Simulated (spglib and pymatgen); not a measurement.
Space group Pnnn, origin choice 1 (No. 48); a = 8.5841 Å, b = 8.5977 Å, c = 8.6131 Å, α = β = γ = 90.00°

```tsv
atom	site	symmetry	x	y	z
Ba	2a	222	0.0000	0.0000	0.0000
Ba	2b	222	0.5000	0.0000	0.0000
Ce	4f	-1	0.7500	0.7500	0.7500
Eu	2d	222	0.0000	0.5000	0.0000
Eu	2c	222	0.0000	0.0000	0.5000
Hf	4e	-1	0.2500	0.2500	0.2500
O	8m	1	0.2801	0.0127	0.2134
O	8m	1	0.1997	0.2900	0.0135
O	8m	1	0.0133	0.2020	0.2932
```

Problem. Compute the powder pattern for Mo Kα radiation (λ = 0.71073 Å).

Solution. Simulated powder pattern, Mo Kα, λ = 0.71073 Å (kinematic, ideal powder, no thermal factors, no anomalous dispersion; the 30 strongest lines at most, above 1 %, up to 2θ = 45°):

| 2θ (°) | d (Å) | I/Imax (%) | hkl |
|---|---|---|---|
| 8.21 | 4.964 | 4.3 | (111) |
| 13.42 | 3.042 | 97 | (022) |
| 13.43 | 3.040 | 100 | (202) |
| 13.44 | 3.037 | 97 | (220) |
| 19.00 | 2.153 | 28 | (004) |
| 19.03 | 2.149 | 27 | (040) |
| 19.06 | 2.146 | 27 | (400) |
| 23.34 | 1.757 | 50 | (224) |
| 23.36 | 1.755 | 52 | (242) |
| 23.38 | 1.754 | 50 | (422) |
| 27.02 | 1.521 | 19 | (044) |
| 27.04 | 1.520 | 18 | (404) |
| 27.06 | 1.519 | 18 | (440) |
| 30.26 | 1.361 | 22 | (206)+(026) |
| 30.30 | 1.360 | 11 | (062) |
| 30.31 | 1.359 | 11 | (260) |
| 30.35 | 1.358 | 22 | (602)+(620) |
| 33.28 | 1.241 | 19 | (444) |
| 36.00 | 1.150 | 14 | (246) |
| 36.01 | 1.150 | 13 | (426) |
| 36.02 | 1.149 | 13 | (264) |
| 36.05 | 1.149 | 13 | (462) |
| 36.05 | 1.148 | 13 | (624) |
| 36.07 | 1.148 | 14 | (642) |
| 41.00 | 1.015 | 9.8 | (228) |
| 41.02 | 1.014 | 4.4 | (066) |
| 41.06 | 1.013 | 15 | (282)+(606) |
| 41.10 | 1.012 | 4.4 | (660) |
| 41.12 | 1.012 | 9.6 | (822) |
| 43.33 | 0.963 | 3.7 | (048) |

The structure is the DFT-relaxed one (GGA, GGA+U or r2SCAN) of Materials Project entry mp-1516655. Worked out with spglib and pymatgen to 0.01 Å.
